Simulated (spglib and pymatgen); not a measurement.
```
CELL_PARAMETERS angstrom
     -1.90793     1.90793     3.21379
      1.90793    -1.90793     3.21379
      1.90793     1.90793    -3.21379
ATOMIC_POSITIONS crystal
  Yb 0.00000 0.00000 0.00000
  C  0.59808 0.59808 0.00000
  C  0.40192 0.40192 0.00000
```

Problem. Give the reciprocal lattice vectors (with 2π) and the volume of the Brillouin zone.

Solution. rows in 1/Å:
```
0.0000  1.6466  0.9775
1.6466  0.0000  0.9775
1.6466  1.6466  0.0000
```

Zone volume 5.301 Å⁻³.

Problem. Reduce the Γ-centred 8×8×8 Monkhorst–Pack mesh by symmetry and time reversal: how many points are left?

Solution. 59 of 512.

Problem. Give a standard band path and its points in this reciprocal basis.

Solution. One answer among several that fit: the path of Hinuma et al. (seekpath, lattice type tI2): Γ–X, X–P, P–N, N–Γ, Γ–M, M–S, S_0–Γ, X–R, G–M.

```tsv
point	k1	k2	k3
Γ	0.0000	0.0000	0.0000
X	0.0000	0.0000	0.5000
P	0.2500	0.2500	0.2500
N	0.0000	0.5000	0.0000
M	0.5000	0.5000	-0.5000
S	0.3381	0.6619	-0.3381
S_0	-0.3381	0.3381	0.3381
R	-0.1762	0.1762	0.5000
G	0.5000	0.5000	-0.1762
```

Coordinates from mp-1100 of the Materials Project (computed, not measured). (spglib and pymatgen; tolerance 0.01 Å.)
